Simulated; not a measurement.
An input for the program (GeSb2Te4 (R3m)):

```yaml
crystal:
  lattice:
    - [2.1547300807, 1.2440339921, 13.8970814052]
    - [-2.1547300807, 1.2440339921, 13.8970814052]
    - [0.0, -2.4880679842, 13.8970814052]
  atoms:
    - { symbol: Ge, position: [0.570457, 0.570457, 0.570457] }
    - { symbol: Sb, position: [0.426528, 0.426528, 0.426528] }
    - { symbol: Sb, position: [0.997988, 0.997988, 0.997988] }
    - { symbol: Te, position: [0.86977, 0.86977, 0.86977] }
    - { symbol: Te, position: [0.134165, 0.134165, 0.134165] }
    - { symbol: Te, position: [0.71137, 0.71137, 0.71137] }
    - { symbol: Te, position: [0.289721, 0.289721, 0.289721] }
kpoints:
  mp_grid: { grid: [4, 4, 4] }
hamiltonian:
  xc: pbe
  pseudopotentials: { kind: paw, paw: { folder: soft_1 } }
scf:
  occupations: { method: fixed }
gw:
  n_empty_bands: 932
  ecut_chi: 150
  qp_bands: [v2, c2]
  qp_kpoints: band_edges
  screening: { model: contour_deformation }
```

```sh
dft run input.yaml --threads 3 --pin off --max-ram 92160MiB --backend cuda --events-out ev --progress --plain --runs-dir out --devices 1 --max-vram 13GiB
```

Q: How long will it take on 1 × NVIDIA H100 80GB HBM3 (shared by 6 runs) with 3 threads of AMD EPYC 7R13 (Zen 3), shared host, and how much memory?

It took 4.3 min; on shared hardware allow 2.1 min to 8.6 min. Peak host memory was 4.2 GiB. The sizes that set the cost: 4337 plane waves a state, 13 irreducible k points, 986 bands summed, 975 plane waves in the screening and 10 SCF cycles.

The screening grows as filled bands × empty bands × pairs of k points, times the square of the screening basis for the matrix.

[Paths, hosts, dates, memory and timing lines, banners, echoed tables and standing remarks are left out of the program output.]

[Logs are printed without paths, hosts, clocks, repeated set-up lines and the standing remarks that a program may print on its own settings, such as how far it seeks lower states.]

[Runs of the session that timed out or met a known fault of the program may be left out.]

[Cells called generated may have been cut or substituted from an entry of the Crystallography Open Database or the Materials Project.]

[Hosts, paths, dates, database ids (printed as entryN), source tags and the programs' standing remarks are cut or masked in the printed files.]
